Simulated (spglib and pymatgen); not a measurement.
```cif
data_B16La8Rh20
_chemical_formula_sum 'La8 B16 Rh20'
_space_group_name_H-M_alt 'Fmmm'
_space_group_IT_number 69
_space_group_name_Hall '-F 2 2'
_cell_length_a 5.52165
_cell_length_b 10.04897
_cell_length_c 11.31265
_cell_angle_alpha 90.000
_cell_angle_beta 90.000
_cell_angle_gamma 90.000
loop_
_atom_site_label
_atom_site_type_symbol
_atom_site_symmetry_multiplicity
_atom_site_Wyckoff_symbol
_atom_site_fract_x
_atom_site_fract_y
_atom_site_fract_z
_atom_site_occupancy
La1 La 8 i 0.00000 0.00000 0.14261 1
B1 B 16 m 0.00000 0.33748 0.12934 1
Rh1 Rh 8 f 0.25000 0.25000 0.25000 1
Rh2 Rh 8 e 0.25000 0.25000 0.00000 1
Rh3 Rh 4 b 0.50000 0.50000 0.50000 1
```

**Question.** How many optical modes are there at Γ, of which symmetry, and which show in IR and Raman spectra?

**Answer.** Point group mmm, 11 atoms in the primitive cell, 33 modes. Γ = 3Ag + 2B1g + 3B2g + 4B3g + 2Au + 6B1u + 7B2u + 6B3u. Acoustic: B1u + B2u + B3u. IR active: 5B1u + 6B2u + 5B3u. Raman active: 3Ag + 2B1g + 3B2g + 4B3g. Silent: 2Au. (Labels as in phonopy's character tables, standard setting.)

**Question.** Can this crystal be polar, piezoelectric or chiral, and how many independent tensor components has it?

**Answer.** 
| Item | Value |
|---|---|
| Point group | mmm |
| Centre of inversion | yes |
| Chiral (Sohncke) group | no |
| Spontaneous polarisation | forbidden |
| Dielectric tensor | 3 independent; non-zero ε11, ε22, ε33 |
| Piezoelectric tensor | all zero |
| Elastic tensor | 9 independent; non-zero C11, C12, C13, C22, C23, C33, C44, C55, C66 |

(Cartesian frame: a along x, b in the xy plane; Voigt indices.)

Structure: Materials Project mp-14696, relaxed with DFT. By spglib and pymatgen, symprec 0.01 Å.
